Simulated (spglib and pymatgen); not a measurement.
Space group C2/m (No. 12); a = 9.8918 Å, b = 2.9747 Å, c = 5.1524 Å, α = 90.00°, β = 99.97°, γ = 90.00°

| atom | site | symmetry | x | y | z |
|---|---|---|---|---|---|
| Li | 4i | m | 0.2508 | 0.0000 | 0.2512 |
| Cr | 2c | 2/m | 0.5000 | 0.5000 | 0.5000 |
| Fe | 2b | 2/m | 0.0000 | 0.5000 | 0.0000 |
| O | 4i | m | 0.1143 | 0.0000 | 0.8698 |
| O | 4i | m | 0.1128 | 0.5000 | 0.3724 |

Problem. Decompose the zone-centre vibrations into irreducible representations and say which are IR or Raman active.

Solution. Point group 2/m, 8 atoms in the primitive cell, 24 modes. Γ = 6Ag + 3Bg + 5Au + 10Bu. Acoustic: Au + 2Bu. IR active: 4Au + 8Bu. Raman active: 6Ag + 3Bg. Silent: none. (Labels as in phonopy's character tables, standard setting.)

Problem. Can this crystal be polar, piezoelectric or chiral, and how many independent tensor components has it?

Solution. 
```
Property                                                                                                     Value
------------------------  ----------------------------------------------------------------------------------------
Point group                                                                                                    2/m
Centre of inversion                                                                                            yes
Chiral (Sohncke) group                                                                                          no
Spontaneous polarisation                                                                                 forbidden
Dielectric tensor                                                       4 independent; non-zero ε11, ε22, ε33, ε13
Piezoelectric tensor                                                                                      all zero
Elastic tensor            13 independent; non-zero C11, C12, C13, C15, C22, C23, C25, C33, C35, C44, C46, C55, C66
```

(Cartesian frame: b along y, a along x; Voigt indices.)

Structure: Materials Project mp-768945, relaxed with DFT. (spglib and pymatgen; tolerance 0.01 Å.)
